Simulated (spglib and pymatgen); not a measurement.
# CuCl in R3m

```cif
data_Cl3Cu3
_chemical_formula_sum 'Cu3 Cl3'
_space_group_name_H-M_alt 'R3m :H'
_space_group_IT_number 160
_space_group_name_Hall 'R 3 -2"'
_cell_length_a 3.83432
_cell_length_b 3.83432
_cell_length_c 9.20568
_cell_angle_alpha 90.000
_cell_angle_beta 90.000
_cell_angle_gamma 120.000
loop_
_atom_site_label
_atom_site_type_symbol
_atom_site_symmetry_multiplicity
_atom_site_Wyckoff_symbol
_atom_site_fract_x
_atom_site_fract_y
_atom_site_fract_z
_atom_site_occupancy
Cu1 Cu 3 a 0.00000 0.00000 0.98729 1
Cl1 Cl 3 a 0.00000 0.00000 0.24570 1
```

Task: What layers does a cut along (100) meet, and what is the surface unit cell?

Result: Surface mesh 3.834 Å × 9.206 Å, angle 90.0°, area 35.30 Å². The stacking repeats (up to a lateral shift) every 1.107 Å. Layers (atoms within 0.1 Å grouped), per mesh:

| layer | height (Å) | atoms | gap to next (Å) |
|---|---|---|---|
| 1 | 0.00 | Cl Cu | 1.11 |

Structure: Materials Project mp-1225654, relaxed with DFT. By spglib and pymatgen, symprec 0.01 Å.
